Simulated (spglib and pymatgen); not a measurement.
Space group P2₁2₁2₁ (No. 19); a = 5.7181 Å, b = 7.6283 Å, c = 7.9524 Å, α = β = γ = 90.00°

```csv
atom,site,symmetry,x,y,z
Be,4a,1,0.1111,0.2679,0.2663
H,4a,1,0.3542,0.0954,0.4438
H,4a,1,0.2824,0.0308,0.8159
Se,4a,1,0.7128,0.0875,0.0775
O,4a,1,0.0828,0.4185,0.4128
O,4a,1,0.1592,0.7425,0.2923
O,4a,1,0.2891,0.3319,0.1177
O,4a,1,0.2236,0.0912,0.3597
```

Which reflections appear in the electron diffraction pattern down [001]?

one of each Friedel pair, out to 0.55 1/Å (kinematic intensities, thin crystal, no double diffraction; above 0.5 % of the strongest):

```tsv
hkl	g (1/Å)	d (Å)	I (%)
110	0.219	4.575	43
1 -1 0	0.219	4.575	43
120	0.315	3.173	8.7
1 -2 0	0.315	3.173	8.7
200	0.350	2.859	100
210	0.374	2.677	2.2
2 -1 0	0.374	2.677	2.2
130	0.430	2.323	8.0
1 -3 0	0.430	2.323	8.0
220	0.437	2.288	2.2
2 -2 0	0.437	2.288	2.2
040	0.524	1.907	7.9
230	0.526	1.900	18
2 -3 0	0.526	1.900	18
140	0.553	1.809	5.0
1 -4 0	0.553	1.809	5.0
```

Structure: Materials Project mp-757836, relaxed with DFT. Worked out with spglib and pymatgen to 0.01 Å.
